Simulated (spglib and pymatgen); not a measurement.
Simulated powder pattern, Fe Kα, λ = 1.93735 Å (kinematic, ideal powder, no thermal factors, no anomalous dispersion; the 14 strongest lines at most, above 1 %, up to 2θ = 90°):

```json
[
 {"2θ (°)": "32.75", "I/Imax (%)": "33"},
 {"2θ (°)": "37.99", "I/Imax (%)": "23"},
 {"2θ (°)": "41.55", "I/Imax (%)": "32"},
 {"2θ (°)": "42.68", "I/Imax (%)": "5.9"},
 {"2θ (°)": "46.99", "I/Imax (%)": "36"},
 {"2θ (°)": "50.03", "I/Imax (%)": "100"},
 {"2θ (°)": "54.82", "I/Imax (%)": "88"},
 {"2θ (°)": "58.45", "I/Imax (%)": "18"},
 {"2θ (°)": "71.06", "I/Imax (%)": "20"},
 {"2θ (°)": "71.87", "I/Imax (%)": "7.3"},
 {"2θ (°)": "77.38", "I/Imax (%)": "14"},
 {"2θ (°)": "83.54", "I/Imax (%)": "24"},
 {"2θ (°)": "87.34", "I/Imax (%)": "31"},
 {"2θ (°)": "89.62", "I/Imax (%)": "16"}
]
```

Q: Pick the candidate that matches the pattern.
(A) Tm2Zn17, R-3m, hexagonal axes (No. 166), a = b = 8.8236 Å, c = 12.9121 Å, α = β = 90.00°, γ = 120.00°
(B) Tm6Mn23, Fm-3m (No. 225), a = b = c = 11.9032 Å, α = β = γ = 90.00°
(C) Tm3Al2, P4₂/mnm (No. 136), a = b = 8.0745 Å, c = 7.5012 Å, α = β = γ = 90.00°
(D) Tm2S3, Pnma (No. 62), a = 10.4612 Å, b = 3.7954 Å, c = 10.3829 Å, α = β = γ = 90.00°

A: B, Tm6Mn23, Fm-3m (No. 225), a = b = c = 11.9032 Å, α = β = γ = 90.00°

Other candidates: Tm2Zn17, DFT-relaxed, Materials Project mp-30714; Tm3Al2, DFT-relaxed, Materials Project mp-982635; Tm2S3, DFT-relaxed, Materials Project mp-974.

Coordinates from mp-1192498 of the Materials Project (computed, not measured). Worked out with spglib and pymatgen to 0.01 Å.
